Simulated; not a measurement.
Space group Cmcm (No. 63); a = 3.7569 Å, b = 10.0970 Å, c = 3.8943 Å, α = β = γ = 90.00°

```csv
atom,site,symmetry,x,y,z
Ge,4c,m2m,0.0000,0.5896,0.2500
Hf,4c,m2m,0.0000,0.1427,0.7500
```

### Question
How many optical modes are there at Γ, of which symmetry, and which show in IR and Raman spectra?

### Answer
Point group mmm, 4 atoms in the primitive cell, 12 modes. Γ = 2Ag + 2B1g + 2B3g + 2B1u + 2B2u + 2B3u. Acoustic: B1u + B2u + B3u. IR active: B1u + B2u + B3u. Raman active: 2Ag + 2B1g + 2B3g. Silent: none. (Labels as in phonopy's character tables, standard setting.)

### Question
Which tensor components does the point group allow?

### Answer
```
Item                                                                                    Value
------------------------  -------------------------------------------------------------------
Point group                                                                               mmm
Centre of inversion                                                                       yes
Chiral (Sohncke) group                                                                     no
Spontaneous polarisation                                                            forbidden
Dielectric tensor                                       3 independent; non-zero ε11, ε22, ε33
Piezoelectric tensor                                                                 all zero
Elastic tensor            9 independent; non-zero C11, C12, C13, C22, C23, C33, C44, C55, C66
```

(Cartesian frame: a along x, b in the xy plane; Voigt indices.)

Cell and atoms are relaxed ones (PBE, not spin-polarised, no dispersion term). These elements were put into this structure type; it need not be a real phase. (spglib and pymatgen; tolerance 0.01 Å.)
